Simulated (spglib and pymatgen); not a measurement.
```
RbTl(SO4)2
1.0
    2.44816     1.41344     8.60817
   -2.44816     1.41344     8.60817
    0.00000    -2.82689     8.60817
Rb Tl S O
1 1 2 8
Direct
  0.00000   0.00000   0.00000
  0.50000   0.50000   0.50000
  0.24145   0.24145   0.24145
  0.75855   0.75855   0.75855
  0.29743   0.29743   0.29743
  0.70257   0.70257   0.70257
  0.06660   0.77354   0.49445
  0.49445   0.06660   0.77354
  0.77354   0.49445   0.06660
  0.50555   0.22646   0.93340
  0.22646   0.93340   0.50555
  0.93340   0.50555   0.22646
```

Task: Give the reciprocal lattice vectors (with 2π) and the volume of the Brillouin zone.

Result: rows in 1/Å:
```
 1.2832   0.7409   0.2433
-1.2832   0.7409   0.2433
 0.0000  -1.4818   0.2433
```

Zone volume 1.388 Å⁻³.

Task: Reduce the Γ-centred 8×8×8 Monkhorst–Pack mesh by symmetry and time reversal: how many points are left?

Result: 65 of 512.

Task: Which high-symmetry points and path would a band plot use?

Result: Several could match; the one computed here: the path of Hinuma et al. (seekpath, lattice type hR1): Γ–T, T–H_2, H_0–L, L–Γ, Γ–S_0, S_2–F, F–Γ.

```csv
point,k1,k2,k3
Γ,0.0000,0.0000,0.0000
T,0.5000,0.5000,0.5000
H_2,0.8154,0.1846,0.5000
H_0,0.5000,-0.1846,0.1846
L,0.5000,0.0000,0.0000
S_0,0.3423,-0.3423,0.0000
S_2,0.6577,0.0000,0.3423
F,0.5000,0.0000,0.5000
```

The structure is the DFT-relaxed one (GGA, GGA+U or r2SCAN) of Materials Project entry mp-556120. Worked out with spglib and pymatgen to 0.01 Å.
